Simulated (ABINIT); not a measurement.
## A self-consistent single point of NaI (P1, 2 atoms in the cell) with ABINIT

Level of theory: PBE, norm-conserving pseudopotentials (PseudoDojo nc-sr-05 PBE standard) (plane waves; ABINIT).

This input was run:

```
# NaI, PseudoDojo nc-sr-05 PBE standard
pp_dirpath "./"
pseudos "Na.upf, I.upf"
acell 3*1.0 Angstrom
rprim
         0.0000000000    3.2186550000    3.2186550000
         3.2186550000    0.0000000000    3.2186550000
         3.2186550000    3.2186550000    0.0000000000
natom 2
ntypat 2
znucl 11 53
typat 1 2
xred
         0.0037980000    0.9987900000    0.9952360000
         0.4962020000    0.5012100000    0.5047640000
ecut 44 Ha
ixc 11
occopt 3
tsmear 0.02 eV
nband 13
kptopt 1
ngkpt 5 5 5
nshiftk 1
shiftk 0 0 0
nstep 100
tolvrs 1.0e-12
prtwf 0
prtden 0
enunit 1
```

The program printed (abridged):

```
 Symmetries : space group P1 (#  1); Bravais aP (primitive triclinic)

 -outvars: echo values of preprocessed input variables --------
            acell      1.8897261329E+00  1.8897261329E+00  1.8897261329E+00 Bohr
             ecut      4.40000000E+01 Hartree
           enunit           1
              ixc          11
         kptrlatt        5    0    0      0    5    0      0    0    5
          kptrlen      4.30088965E+01
            natom           2
            nband          13
            ngfft          54      54      54
             nkpt          63
            nstep         100
             nsym           1
           ntypat           2
           occopt           3
            rprim      0.0000000000E+00  3.2186550000E+00  3.2186550000E+00
                       3.2186550000E+00  0.0000000000E+00  3.2186550000E+00
                       3.2186550000E+00  3.2186550000E+00  0.0000000000E+00
          spgroup           1
           tolvrs      1.00000000E-12
           tsmear      7.34986508E-04 Hartree
            typat      1  2
             xred      3.7980000000E-03  9.9879000000E-01  9.9523600000E-01
                       4.9620200000E-01  5.0121000000E-01  5.0476400000E-01
            znucl       11.00000   53.00000

== DATASET  1 ==================================================================

 Exchange-correlation functional for the present dataset will be:
  GGA: Perdew-Burke-Ernzerhof functional - ixc=11
 Citation for XC functional:
  J.P.Perdew, K.Burke, M.Ernzerhof, PRL 77, 3865 (1996)

 Real(R)+Recip(G) space primitive vectors, cartesian coordinates (Bohr,Bohr^-1):
 R(1)=  0.0000000  6.0823765  6.0823765  G(1)= -0.0822047  0.0822047  0.0822047
 R(2)=  6.0823765  0.0000000  6.0823765  G(2)=  0.0822047 -0.0822047  0.0822047
 R(3)=  6.0823765  6.0823765  0.0000000  G(3)=  0.0822047  0.0822047 -0.0822047
 Unit cell volume ucvol=  4.5003873E+02 bohr^3
 Angles (23,13,12)=  6.00000000E+01  6.00000000E+01  6.00000000E+01 degrees

 getcut: wavevector=  0.0000  0.0000  0.0000  ngfft=  54  54  54
         ecut(hartree)=     44.000   => boxcut(ratio)=   2.10311

12 -101130 1 -1 1992                          pspcod,pspxc,lmax,lloc,mmax
     nproj     2     2     0     0

12 -101130 3 -1 1188                          pspcod,pspxc,lmax,lloc,mmax
     nproj     2     2     2     2

   4.51689426E+02                                ecore*ucvol(ha*bohr**3)

_setup2: Arith. and geom. avg. npw (full set) are    6275.640    6275.630

--- !BeginCycle
solver: {iscf: 7, nstep: 100, nline: 4, wfoptalg: 0, }
tolerances: {tolvrs: 1.00E-12, }
...

     iter   Etot(hartree)      deltaE(h)  residm     vres2
 ETOT  1  -58.666189288543    -5.867E+01 6.576E-01 6.510E+01
 ETOT  2  -58.745396927416    -7.921E-02 5.748E-03 6.915E+00
 ETOT  3  -58.745949749564    -5.528E-04 7.630E-04 5.146E-01
 ETOT  4  -58.745993610042    -4.386E-05 5.349E-04 1.760E-01
 ETOT  5  -58.746001548353    -7.938E-06 6.880E-04 6.165E-03
 ETOT  6  -58.746001777834    -2.295E-07 3.325E-04 9.111E-05
 ETOT  7  -58.746001780822    -2.988E-09 3.057E-04 1.198E-06
 ETOT  8  -58.746001780885    -6.329E-11 1.250E-04 3.926E-08
 ETOT  9  -58.746001780888    -2.764E-12 1.010E-04 8.778E-10
 ETOT 10  -58.746001780889    -4.192E-13 4.322E-05 9.675E-11
 ETOT 11  -58.746001780888     3.340E-13 3.307E-05 5.282E-12
 ETOT 12  -58.746001780888     5.400E-13 1.418E-05 3.098E-13

 At SCF step   12       vres2   =  3.10E-13 < tolvrs=  1.00E-12 =>converged.

 Cartesian components of stress tensor (hartree/bohr^3)
  sigma(1 1)= -2.52043056E-05  sigma(3 2)= -1.58096607E-08
  sigma(2 2)= -2.41514431E-05  sigma(3 1)= -9.98674173E-08
  sigma(3 3)= -2.43255750E-05  sigma(2 1)=  3.71412845E-08

 ----iterations are completed or convergence reached----

 reduced coordinates (array xred) for    2 atoms
       0.003798000000      0.998790000000      0.995236000000
       0.496202000000      0.501210000000      0.504764000000
 cartesian forces (eV/Angstrom) at end:
    1      0.04278258655473     0.00683536639035    -0.01832046759520
    2     -0.04278258655473    -0.00683536639035     0.01832046759520
 frms,max,avg= 2.7158249E-02 4.2782587E-02   4.779E-03  7.427E-04 -1.974E-03 e/A
 length scales=  1.889726132886  1.889726132886  1.889726132886 bohr
              =  1.000000000000  1.000000000000  1.000000000000 angstroms
 Fermi (or HOMO) energy (eV) =   2.06933   Average Vxc (eV)=  -7.77369
 Eigenvalues (   eV  ) for nkpt=  63  k points:
 kpt#   1, nband= 13, wtk=  0.00800, kpt=  0.0000  0.0000  0.0000 (reduced coord)
 -50.28797  -22.21160  -22.21159  -22.21152  -10.83163    0.22932    0.22993    0.23008
   3.91034    8.19632    8.19637    8.19720   10.08752
 prteigrs : prtvol=0 or 1, do not print more k-points.

--- !EnergyTerms
comment             : Components of total free energy in Hartree
kinetic             :  3.10269718310967E+01
hartree             :  2.13540303049707E+01
xc                  : -1.08926928044791E+01
Ewald energy        : -3.01400564240189E+01
psp_core            :  1.00366790660980E+00
local_psp           : -5.82092656600533E+01
non_local_psp       : -1.28886569350135E+01
internal            : -5.87460017808877E+01
'-kT*entropy'       :  5.01757169413107E-16
total_energy        : -5.87460017808877E+01
total_energy_eV     : -1.59856000469998E+03
band_energy         : -9.53148258680680E+00
...

-Cartesian components of stress tensor (GPa)         [Pressure=  7.2259E-01 GPa]
- sigma(1 1)= -7.41536147E-01  sigma(3 2)= -4.65136198E-04
- sigma(2 2)= -7.10559869E-01  sigma(3 1)= -2.93820036E-03
- sigma(3 3)= -7.15683005E-01  sigma(2 1)=  1.09273413E-03

 Calculation completed.
```

The run converged in 12 iterations.

The starting cell comes from a database of computed structures (which also holds hypothetical and non-ambient phases and stackings), without a prior relaxation at this level. Its atoms were displaced at random from the sites of space group no. 225.

Cost on one core of a shared machine: roughly 2 min.
